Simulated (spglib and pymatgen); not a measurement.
Simulated powder pattern, Cu Kα1, λ = 1.54056 Å (kinematic, ideal powder, no thermal factors, no anomalous dispersion; the 14 strongest lines at most, above 1 %, up to 2θ = 90°):

```
2θ (°)  I/Imax (%)
------  ----------
26.29           14
28.72           32
30.03           16
31.28          100
44.14           29
45.50           38
55.48           17
55.68           11
56.25           18
65.26          8.7
73.15          7.5
75.14           15
83.14          8.8
84.10          6.2
```

Problem. Pick the candidate that matches the pattern.
A. SnSe, Fm-3m (No. 225), a = b = c = 6.0209 Å, α = β = γ = 90.00°
B. SnP3, R-3m, hexagonal axes (No. 166), a = b = 7.3785 Å, c = 10.8335 Å, α = β = 90.00°, γ = 120.00°
C. Sn4P3, R-3m, hexagonal axes (No. 166), a = b = 3.9837 Å, c = 35.6788 Å, α = β = 90.00°, γ = 120.00°
D. CoSn, P6/mmm (No. 191), a = b = 5.2460 Å, c = 4.1876 Å, α = β = 90.00°, γ = 120.00°

Solution. C, Sn4P3, R-3m, hexagonal axes (No. 166), a = b = 3.9837 Å, c = 35.6788 Å, α = β = 90.00°, γ = 120.00°

Other candidates: SnSe, DFT-relaxed, Materials Project mp-2693; CoSn, DFT-relaxed, Materials Project mp-20536; SnP3, DFT-relaxed, Materials Project mp-7541.

Structure: Materials Project mp-27410, relaxed with DFT. Worked out with spglib and pymatgen to 0.01 Å.
